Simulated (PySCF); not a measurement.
Gas-phase reaction: GeO2 + Cl2 → GeCl2 + O2

Energies from PySCF (xtb for GFN2), thermal terms from the rigid-rotor harmonic-oscillator model, ideal gas at 1 bar. † marks an energy on the PBE0/def2-TZVP geometry and frequencies; other levels use their own. MP2 and CCSD(T) freeze the core. 6-31G* has spherical d functions here. Open shells (unrestricted): O2 (multiplicity 3); the rest are closed-shell singlets. GFN2 has no spin-polarisation term. B3LYP is the form with VWN-RPA correlation. Ge: all electrons, no relativistic terms. GeO2: computed as isolated molecules; such fragments, hydroxides, amides, oligomers or adducts are transient or little studied in the gas. MP2 isn't extrapolated to the basis-set limit; its ΔH°(298 K) is -101.9 kJ in def2-SVP and -39.3 kJ in def2-TZVPP. CCSD(T) isn't extrapolated to the basis-set limit; its ΔH°(298 K) is -139.5 kJ in def2-SVP and -84.1 kJ in def2-TZVPP. The harmonic model lacks anharmonicity and excited electronic states, which grow with temperature; levels with a mode under 35 cm⁻¹ are left out. Warning, large T1 diagnostic: GeO2 (CCSD(T)/def2-SVP†).

| level | ΔE electronic, kJ | ΔH°(298 K), kJ | ΔS°(298 K), J/K | ΔG°(2500 K), kJ |
|---|---|---|---|---|
| B3LYP/6-31G* | -186 | -187 | 31 | -255 |
| CCSD(T)/def2-SVP† | -138 | -140 | 33 | -213 |
| GFN2-xTB | 178 | 177 | 31 | 110 |
| HF/6-31G* | -314 | -314 | 33 | -386 |
| HF/def2-TZVP† | -262 | -263 | 33 | -337 |
| MP2/def2-SVP† | -101 | -102 | 33 | -176 |
| MP2/def2-TZVPP† | -38 | -39 | 33 | -113 |
| PBE0/def2-TZVP | -139 | -140 | 33 | -214 |
| r2SCAN/def2-TZVP† | -125 | -126 | 33 | -200 |
| ωB97M-V/def2-TZVP† | -127 | -128 | 33 | -202 |
| ωB97X-V/def2-TZVP† | -134 | -135 | 33 | -208 |
ΔH° is lowest at HF/6-31G* and highest at GFN2-xTB. No reference value is set beside these.
